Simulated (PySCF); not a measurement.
Gas-phase reaction: 2 GeHF3 = GeF2 + GeH2 + 4 F

Computed with PySCF (xtb for GFN2) and rigid-rotor harmonic-oscillator thermochemistry at 1 bar. † marks an energy on the PBE0/def2-TZVP geometry and frequencies; other levels use their own. MP2 and CCSD(T) freeze the core. 6-31G* has spherical d functions here. Open shells (unrestricted): F (multiplicity 2); the rest are closed-shell singlets. GFN2 has no spin-polarisation term. Spin-orbit splitting is ignored; it lowers the true energy and changes the entropy of F. Ge: all electrons, no relativistic terms. GeHF3, GeH2: computed as isolated molecules; such fragments, hydroxides, amides, oligomers or adducts are transient or little studied in the gas. MP2 isn't extrapolated to the basis-set limit. CCSD(T) isn't extrapolated to the basis-set limit.

```
level              ΔH°(298 K), kJ
-----------------  --------------
CCSD(T)/def2-SVP†               …
GFN2-xTB                     1488
HF/6-31G*                       …
HF/def2-TZVP†                   …
MP2/def2-TZVPP†              1954
PBE0/def2-SVP†               1774
r2SCAN/def2-TZVP†            1844
```

Task: Complete the blanks.

Result: 
- CCSD(T)/def2-SVP†, ΔH°(298 K), kJ: 1716
- HF/6-31G*, ΔH°(298 K), kJ: 1268
- HF/def2-TZVP†, ΔH°(298 K), kJ: 1328
